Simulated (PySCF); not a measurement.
Gas-phase reaction: 2 H₃SiSiCl₃ + HBr = 2 SiH₂Cl + SiH₃Br + SiCl₄

Energies from PySCF, thermal terms from the rigid-rotor harmonic-oscillator model, ideal gas at 1 bar. † marks an energy on the PBE0/def2-TZVP geometry and frequencies. MP2 freezes the core. Open shells (unrestricted): SiH₂Cl (multiplicity 2); the rest are closed-shell singlets. B3LYP is the form with VWN-RPA correlation. Br: all electrons, no relativistic terms. H₃SiSiCl₃, SiH₂Cl: computed as isolated molecules; such fragments, hydroxides, amides, oligomers or adducts are transient or little studied in the gas. MP2 isn't extrapolated to the basis-set limit.

B3LYP/def2-TZVP† gives ΔH°(298 K) = 218 kJ.

Question: What do MP2/def2-SVP†, ωB97X-V/def2-TZVP†, r2SCAN/def2-TZVP† give?

Answer: MP2/def2-SVP†: 232 kJ; ωB97X-V/def2-TZVP†: 259 kJ; r2SCAN/def2-TZVP†: 227 kJ. For scale, ΔH°(298 K) is 218 kJ at this level, 252 kJ at ωB97M-V/def2-TZVP†, and runs from 134 to 291 kJ over the 19 levels computed.
